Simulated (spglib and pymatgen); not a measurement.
# RbV$_{3}$O$_{8}$ in P2₁/m

Space group P2₁/m (No. 11); a = 5.007 Å, b = 8.417 Å, c = 7.907 Å, α = 90.00°, β = 96.94°, γ = 90.00°

| atom | site | symmetry | x | y | z |
|---|---|---|---|---|---|
| Rb | 2e | m | 0.0630 | 0.2500 | 0.9356 |
| V | 4f | 1 | 0.5609 | 0.0541 | 0.3181 |
| V | 2e | m | 0.0744 | 0.2500 | 0.4259 |
| O | 4f | 1 | 0.8869 | 0.0998 | 0.2724 |
| O | 4f | 1 | 0.4315 | 0.5650 | 0.1709 |
| O | 2e | m | 0.1218 | 0.7500 | 0.4271 |
| O | 2e | m | 0.4174 | 0.2500 | 0.2478 |
| O | 4f | 1 | 0.3171 | 0.0877 | 0.4948 |

**Question.** Decompose the zone-centre vibrations into irreducible representations and say which are IR or Raman active.

**Answer.** Point group 2/m, 24 atoms in the primitive cell, 72 modes. Γ = 20Ag + 16Bg + 16Au + 20Bu. Acoustic: Au + 2Bu. IR active: 15Au + 18Bu. Raman active: 20Ag + 16Bg. Silent: none. (Labels as in phonopy's character tables, standard setting.)

Structure: Materials Project mp-16864, relaxed with DFT. (spglib and pymatgen; tolerance 0.01 Å.)
